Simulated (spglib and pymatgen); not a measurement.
```cif
data_Dy12Ga4S24
_chemical_formula_sum 'Dy12 Ga4 S24'
_space_group_name_H-M_alt 'Cmc21'
_space_group_IT_number 36
_space_group_name_Hall 'C 2c -2'
_cell_length_a 10.66009
_cell_length_b 13.24938
_cell_length_c 6.43934
_cell_angle_alpha 90.000
_cell_angle_beta 90.000
_cell_angle_gamma 90.000
loop_
_atom_site_label
_atom_site_type_symbol
_atom_site_symmetry_multiplicity
_atom_site_Wyckoff_symbol
_atom_site_fract_x
_atom_site_fract_y
_atom_site_fract_z
_atom_site_occupancy
Dy1 Dy 8 b 0.31500 0.40056 0.27338 1
Dy2 Dy 4 a 0.00000 0.59798 0.36352 1
Ga1 Ga 4 a 0.00000 0.20085 0.23728 1
S1 S 8 b 0.16533 0.26718 0.05922 1
S2 S 8 b 0.33744 0.03064 0.06952 1
S3 S 4 a 0.00000 0.21704 0.58716 1
S4 S 4 a 0.00000 0.04081 0.09281 1
```

Task: Decompose the zone-centre vibrations into irreducible representations and say which are IR or Raman active.

Result: Point group mm2, 20 atoms in the primitive cell, 60 modes. Γ = 17A1 + 13A2 + 13B1 + 17B2. Acoustic: A1 + B1 + B2. IR active: 16A1 + 12B1 + 16B2. Raman active: 16A1 + 13A2 + 12B1 + 16B2. Silent: none. (Labels as in phonopy's character tables, standard setting.)

Structure: Materials Project mp-1189242, relaxed with DFT. Worked out with spglib and pymatgen to 0.01 Å.
